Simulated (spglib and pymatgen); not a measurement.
Space group P-6 (No. 174); a = b = 8.8392 Å, c = 3.5426 Å, α = β = 90.00°, γ = 120.00°

| atom | site | symmetry | x | y | z |
|---|---|---|---|---|---|
| Zr | 1a | -6.. | 0.0000 | 0.0000 | 0.0000 |
| Zr | 1d | -6.. | 0.3333 | 0.6667 | 0.5000 |
| Co | 3j | m.. | 0.1028 | 0.3958 | 0.0000 |
| Co | 3k | m.. | 0.2302 | 0.2809 | 0.5000 |
| Co | 3j | m.. | 0.3919 | 0.2136 | 0.0000 |
| Co | 3k | m.. | 0.5347 | 0.1001 | 0.5000 |
| P | 3k | m.. | 0.2588 | 0.0419 | 0.5000 |
| P | 1e | -6.. | 0.6667 | 0.3333 | 0.0000 |
| P | 3j | m.. | 0.0775 | 0.6282 | 0.0000 |

### Question
Describe the stacking of atomic layers parallel to (001) and the surface mesh of an ideal cut.

### Answer
Surface mesh 8.839 Å × 8.839 Å, angle 120.0°, area 67.66 Å². The stacking repeats (up to a lateral shift) every 3.543 Å. Layers (atoms within 0.1 Å grouped), per mesh:

```json
[
 {"layer": "1", "height (Å)": "0.00", "atoms": "Co6 P3 Zr", "gap to next (Å)": "1.77"},
 {"layer": "2", "height (Å)": "1.77", "atoms": "Co6 P4 Zr", "gap to next (Å)": "1.77"}
]
```

Structure: Materials Project mp-972631, relaxed with DFT. By spglib and pymatgen, symprec 0.01 Å.
